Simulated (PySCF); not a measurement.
Gas-phase reaction: C₂F₆ + 4 C → 6 CF

Method: PySCF energies plus ideal-gas RRHO corrections (1 bar). † marks an energy on the PBE0/def2-TZVP geometry and frequencies. CCSD(T) freezes the core. Open shells (unrestricted): C (multiplicity 3, electronic degeneracy 9), CF (multiplicity 2, electronic degeneracy 4); the rest are closed-shell singlets. Spin-orbit splitting is ignored; it lowers the true energy and changes the entropy of C, CF. CCSD(T) isn't extrapolated to the basis-set limit. The harmonic model lacks anharmonicity and excited electronic states, which grow with temperature; levels with a mode under 35 cm⁻¹ are left out. Internal rotation in C₂F₆ is treated as a harmonic vibration of one conformer, which makes the entropy rough.

ΔH° and ΔS° at 298 K: CCSD(T)/def2-SVP† 14 kJ, 314 J/K; HF/def2-TZVP† 129 kJ, 314 J/K; M06-2X/def2-TZVP† -41 kJ, 314 J/K.

Problem. With the heat capacities included, give log10 K (1 bar) at 500, 800, 1000, 1800, 2500 K from CCSD(T)/def2-SVP†, HF/def2-TZVP†, M06-2X/def2-TZVP†.

Solution. 
```json
[
 {"T (K)": "500", "CCSD(T)/def2-SVP†": "14.9", "HF/def2-TZVP†": "2.8", "M06-2X/def2-TZVP†": "20.6"},
 {"T (K)": "800", "CCSD(T)/def2-SVP†": "15.1", "HF/def2-TZVP†": "7.6", "M06-2X/def2-TZVP†": "18.7"},
 {"T (K)": "1000", "CCSD(T)/def2-SVP†": "15.0", "HF/def2-TZVP†": "9.0", "M06-2X/def2-TZVP†": "17.9"},
 {"T (K)": "1800", "CCSD(T)/def2-SVP†": "14.6", "HF/def2-TZVP†": "11.2", "M06-2X/def2-TZVP†": "16.1"},
 {"T (K)": "2500", "CCSD(T)/def2-SVP†": "14.1", "HF/def2-TZVP†": "11.7", "M06-2X/def2-TZVP†": "15.3"}
]
```
